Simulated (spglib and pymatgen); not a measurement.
Simulated powder pattern, Cu Kα1, λ = 1.54056 Å (kinematic, ideal powder, no thermal factors, no anomalous dispersion; the 14 strongest lines at most, above 1 %, up to 2θ = 90°):

| 2θ (°) | I/Imax (%) |
|---|---|
| 22.70 | 26 |
| 22.74 | 59 |
| 31.95 | 47 |
| 32.23 | 98 |
| 32.46 | 100 |
| 32.79 | 47 |
| 38.33 | 19 |
| 46.35 | 35 |
| 46.44 | 63 |
| 57.12 | 16 |
| 57.26 | 16 |
| 57.40 | 23 |
| 58.05 | 25 |
| 58.47 | 24 |

Question: Pick the candidate that matches the pattern.
(A) NaFe(MoO4)2, C2/c (No. 15), a = 10.0212 Å, b = 5.3935 Å, c = 14.0023 Å, α = γ = 90.00°, β = 90.02°
(B) RbFe(MoO4)2, P-3 (No. 147), a = b = 5.7186 Å, c = 7.9097 Å, α = β = 90.00°, γ = 120.00°
(C) LiFe(MoO4)2, P-1 (No. 2), a = 6.8680 Å, b = 7.2615 Å, c = 7.4881 Å, α = 91.02°, β = 110.18°, γ = 105.01°
(D) Ca2FeMoO6, P2₁/c (No. 14), a = 5.4576 Å, b = 5.5972 Å, c = 9.5022 Å, α = γ = 90.00°, β = 124.52°

Answer: D, Ca2FeMoO6, P2₁/c (No. 14), a = 5.4576 Å, b = 5.5972 Å, c = 9.5022 Å, α = γ = 90.00°, β = 124.52°

Other candidates: NaFe(MoO4)2, DFT-relaxed, Materials Project mp-1190931; LiFe(MoO4)2, DFT-relaxed, Materials Project mp-561087; RbFe(MoO4)2, DFT-relaxed, Materials Project mp-563010.

The structure is the DFT-relaxed one (GGA, GGA+U or r2SCAN) of Materials Project entry mp-18783. (spglib and pymatgen; tolerance 0.01 Å.)
